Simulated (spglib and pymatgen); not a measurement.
Simulated powder pattern, Cu Kα, λ = 1.54184 Å (kinematic, ideal powder, no thermal factors, no anomalous dispersion; the 14 strongest lines at most, above 1 %, up to 2θ = 90°):

| 2θ (°) | I/Imax (%) |
|---|---|
| 31.58 | 100 |
| 32.02 | 34 |
| 34.57 | 44 |
| 39.12 | 6.4 |
| 44.82 | 7.8 |
| 51.41 | 22 |
| 54.25 | 49 |
| 58.72 | 16 |
| 64.14 | 9.6 |
| 64.39 | 24 |
| 65.94 | 6.9 |
| 66.69 | 8.6 |
| 75.99 | 5.2 |
| 88.83 | 6.8 |

Which structure gives this pattern?
A. Sc4Mn4Si7, I4/mmm (No. 139), a = b = 13.1923 Å, c = 5.1761 Å, α = β = γ = 90.00°
B. Sc2Mn12P7, P-6 (No. 174), a = b = 9.3264 Å, c = 3.4292 Å, α = β = 90.00°, γ = 120.00°
C. ScMnO3, P6₃cm (No. 185), a = b = 5.8575 Å, c = 11.1823 Å, α = β = 90.00°, γ = 120.00°
D. Sc2Mn2O7, Fd-3m, origin choice 1 (No. 227), a = b = c = 9.5905 Å, α = β = γ = 90.00°

C, ScMnO3, P6₃cm (No. 185), a = b = 5.8575 Å, c = 11.1823 Å, α = β = 90.00°, γ = 120.00°

Other candidates: Sc2Mn12P7, DFT-relaxed, Materials Project mp-1190950; Sc2Mn2O7, DFT-relaxed, Materials Project mp-17619; Sc4Mn4Si7, DFT-relaxed, Materials Project mp-1209006.

Structure: Materials Project mp-18954, relaxed with DFT. By spglib and pymatgen, symprec 0.01 Å.
